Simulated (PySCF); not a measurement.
Computed shifts of a molecule C2H2BFO2, PBE/pcSseg-1 run with PySCF, GIAO, gas phase, equivalent atoms averaged, in ppm (number of nuclei): ¹³C: 230.9 (1), 89.7 (1). ¹⁹F: -108.7 (1). ¹H: 4.85 (2). References: ¹⁷O against H2O (σ = 334.3 ppm); ¹³C against TMS (σ = 182.0 ppm); ¹¹B against BF3 (σ = 83.9 ppm); ¹⁹F against CFCl3 (σ = 133.6 ppm); ¹H against TMS (σ = 31.49 ppm), references at their B3LYP-D3(BJ)/def2-TZVP geometries, non-relativistic. The structure is a stationary point at B3LYP-D3(BJ)/def2-SVP. The values are those of a single conformer.

### Question
Which molecule gave these data?
A) O=C1OCB1F
B) O=C1CB(F)O1
C) O=C1COB1F
D) OB1OC=C1F

### Answer
C, O=C1COB1F
